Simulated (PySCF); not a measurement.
Gas-phase reaction: GaH + 2 NH₂ ⇌ GaH₃ + 2 NH

Method: PySCF energies plus ideal-gas RRHO corrections (1 bar). † marks an energy on the PBE0/def2-TZVP geometry and frequencies; other levels use their own. MP2 and CCSD(T) freeze the core. Open shells (unrestricted): NH₂ (multiplicity 2), NH (multiplicity 3); the rest are closed-shell singlets. Ga: all electrons, no relativistic terms. GaH, GaH₃: computed as isolated molecules; such fragments, hydroxides, amides, oligomers or adducts are transient or little studied in the gas. MP2 isn't extrapolated to the basis-set limit. CCSD(T) isn't extrapolated to the basis-set limit.

```json
[
 {"level": "CCSD(T)/def2-SVP†", "ΔH°(298 K), kJ": "217"},
 {"level": "MP2/def2-SVP†", "ΔH°(298 K), kJ": "217"},
 {"level": "MP2/def2-TZVPP†", "ΔH°(298 K), kJ": "250"},
 {"level": "PBE/def2-SVP", "ΔH°(298 K), kJ": "…"},
 {"level": "PBE/def2-TZVP†", "ΔH°(298 K), kJ": "292"},
 {"level": "PBE0/def2-SVP†", "ΔH°(298 K), kJ": "…"},
 {"level": "r2SCAN/def2-TZVP†", "ΔH°(298 K), kJ": "…"},
 {"level": "ωB97X-V/def2-TZVP†", "ΔH°(298 K), kJ": "…"}
]
```

Q: Complete the blanks.

A: 
- PBE/def2-SVP, ΔH°(298 K), kJ: 282
- PBE0/def2-SVP†, ΔH°(298 K), kJ: 252
- r2SCAN/def2-TZVP†, ΔH°(298 K), kJ: 253
- ωB97X-V/def2-TZVP†, ΔH°(298 K), kJ: 256
